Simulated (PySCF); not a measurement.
Si(H)2(Cl)(OH) (ClH₃OSi), SMILES O[SiH2]Cl. Atoms are numbered in the order given.

```xyz
6

Si    -0.0679    -0.7310    -0.1746
O      1.5272    -0.7180    -0.5310
Cl    -0.7220     1.1304     0.4118
H     -0.7599    -1.1041    -1.4201
H     -0.3811    -1.6452     0.9465
H      2.1491    -0.4890     0.1653
```

Geometry optimised at r2SCAN-D4/def2-TZVP. Other conformers were not sampled.

Vertical ionisation energy (IE) and electron affinity (EA) in eV. Rows of orbital energies are one-electron estimates. Where ΔSCF, EOM or ADC give a negative EA the extra electron is unbound and the value depends on the basis.

| level | IE | EA |
|---|---|---|
| −ε(HOMO), −ε(LUMO), ωB97X/def2-TZVPD (PySCF) | 11.36 | -1.42 |
| ADC(2)/aug-cc-pVDZ (PySCF) | 11.09 | -0.64 |

**Question.** Beyond the first one, list the lowest photoelectron lines from ADC(2)/aug-cc-pVDZ (PySCF) with their pole strengths (two spins summed). (The exact figures need the calculation; the answer reports its results.)

**Answer.** 11.29 eV (1.79), 11.70 eV (1.79), 12.49 eV (1.78), 13.86 eV (1.80), 13.96 eV (1.82).
